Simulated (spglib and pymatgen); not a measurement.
Here is the system:

```yaml
crystal:
  lattice:
    - [3.10935, -5.29879, 0.00000]
    - [3.10935, 5.29879, 0.00000]
    - [0.00000, 0.00000, 17.55192]
  atoms:
    - { symbol: K, position: [0.10472, 0.77214, 0.60309] }
    - { symbol: K, position: [0.89528, 0.22786, 0.10309] }
    - { symbol: K, position: [0.77214, 0.10472, 0.39691] }
    - { symbol: K, position: [0.22786, 0.89528, 0.89691] }
    - { symbol: K, position: [0.43339, 0.43339, 0.50000] }
    - { symbol: K, position: [0.56661, 0.56661, 0.00000] }
    - { symbol: K, position: [0.50103, 0.49897, 0.75000] }
    - { symbol: K, position: [0.49897, 0.50103, 0.25000] }
    - { symbol: Zn, position: [0.83534, 0.16466, 0.75000] }
    - { symbol: Zn, position: [0.16466, 0.83534, 0.25000] }
    - { symbol: Bi, position: [0.76314, 0.10276, 0.60625] }
    - { symbol: Bi, position: [0.23686, 0.89724, 0.10625] }
    - { symbol: Bi, position: [0.10276, 0.76314, 0.39375] }
    - { symbol: Bi, position: [0.89724, 0.23686, 0.89375] }
```

Task: What is the symmetry of this crystal? Give space group, standard cell and sites.

Result: Orthorhombic, point group 222, Pearson symbol oS28; the primitive cell holds 14 atoms. Sites, in one of the equivalent choices of origin:

Space group C222₁ (No. 20); a = 6.2187 Å, b = 10.5976 Å, c = 17.5519 Å, α = β = γ = 90.00°

| atom | site | symmetry | x | y | z |
|---|---|---|---|---|---|
| K | 8c | 1 | 0.0616 | 0.1663 | 0.1031 |
| K | 4a | 2.. | 0.5666 | 0.0000 | 0.0000 |
| K | 4b | .2. | 0.0000 | 0.5010 | 0.2500 |
| Zn | 4b | .2. | 0.0000 | 0.1647 | 0.7500 |
| Bi | 8c | 1 | 0.0671 | 0.8302 | 0.1062 |

The structure is the DFT-relaxed one (GGA, GGA+U or r2SCAN) of Materials Project entry mp-1103566. Worked out with spglib and pymatgen to 0.01 Å.
